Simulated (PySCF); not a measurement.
Gas-phase reaction: TiCl3OH + O ⇌ TiOCl2 + HOCl

Method: PySCF energies plus ideal-gas RRHO corrections (1 bar). † marks an energy on the PBE0/def2-TZVP geometry and frequencies; other levels use their own. Open shells (unrestricted): O (multiplicity 3); the rest are closed-shell singlets. Spin-orbit splitting is ignored; it lowers the true energy and changes the entropy of O. TiCl3OH: computed as isolated molecules; such fragments, hydroxides, amides, oligomers or adducts are transient or little studied in the gas. Warning, point group unlike the PBE0 one: TiOCl2 (PBE/def2-SVP).

M06-2X/def2-TZVP† gives ΔH°(298 K) = 8 kJ.

Question: What do HF/def2-TZVP†, PBE/def2-SVP, BLYP/def2-TZVP† give?

Answer: HF/def2-TZVP†: 242 kJ; PBE/def2-SVP: -41 kJ; BLYP/def2-TZVP†: -43 kJ. For scale, ΔH°(298 K) is 8 kJ at this level, -12 kJ at ωB97M-V/def2-TZVP†, and runs from -262 to 242 kJ over the 18 levels computed.
